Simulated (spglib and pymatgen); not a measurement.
## MnO$_{2}$: a form to analyse

Here is the system:

```yaml
crystal:
  lattice:
    - [4.33058, 0.00000, 0.00000]
    - [0.00000, 4.46231, 0.00000]
    - [0.00000, 0.00000, 2.86248]
  atoms:
    - { symbol: Mn, position: [0.00000, 0.00000, 0.00000] }
    - { symbol: Mn, position: [0.50000, 0.50000, 0.50000] }
    - { symbol: O, position: [0.78601, 0.17704, 0.50000] }
    - { symbol: O, position: [0.21399, 0.82296, 0.50000] }
    - { symbol: O, position: [0.28601, 0.32296, 0.00000] }
    - { symbol: O, position: [0.71399, 0.67704, 0.00000] }
```

**Question.** Determine the space group and list the independent atoms.

**Answer.** Orthorhombic, point group mmm, Pearson symbol oP6; the primitive cell holds 6 atoms. Sites, in one of the equivalent choices of origin:

Space group Pnnm (No. 58); a = 4.331 Å, b = 4.462 Å, c = 2.862 Å, α = β = γ = 90.00°

```tsv
atom	site	symmetry	x	y	z
Mn	2a	..2/m	0.0000	0.0000	0.0000
O	4g	..m	0.2860	0.3230	0.0000
```

Structure: Materials Project mp-33009, relaxed with DFT. Analysis: spglib and pymatgen, 0.01 Å.
